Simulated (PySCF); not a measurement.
Gas-phase reaction: 4 HF + 3 C3H4 (allene) = 2 C4H8 (isobutene) + CF4

Energies from PySCF, thermal terms from the rigid-rotor harmonic-oscillator model, ideal gas at 1 bar. The comparison is the NASA 1993 polynomial table, which mixes measured and estimated data. † marks an energy on the PBE0/def2-TZVP geometry and frequencies; other levels use their own. MP2 freezes the core. 6-31G* has spherical d functions here. All species are closed-shell singlets. B3LYP is the form with VWN-RPA correlation. MP2 isn't extrapolated to the basis-set limit; its ΔH°(298 K) is -592.2 kJ in def2-SVP and -468.8 kJ in def2-TZVPP. The harmonic model lacks anharmonicity and excited electronic states, which grow with temperature; levels with a mode under 35 cm⁻¹ are left out. Internal rotation in C4H8 (isobutene) is treated as a harmonic vibration of one conformer, which makes the entropy rough.

log10 K (1 bar standard state):

| T (K) | table | B3LYP/6-31G* | HF/def2-TZVP† | MP2/def2-SVP† | MP2/def2-TZVPP† |
|---|---|---|---|---|---|
| 600 | 8.5 | 28.9 | 11.1 | 20.8 | 10.0 |
| 800 | -1.5 | 13.8 | 0.4 | 7.7 | -0.4 |
| 1400 | -14.3 | -5.4 | -13.1 | -8.9 | -13.5 |
| 2000 | -19.2 | -12.8 | -18.2 | -15.3 | -18.5 |
| 2500 | -21.4 | -16.2 | -20.4 | -18.1 | -20.7 |
Ten kJ in ΔG° is worth 0.87 decades in K at 600 K and 0.21 at 2500 K.
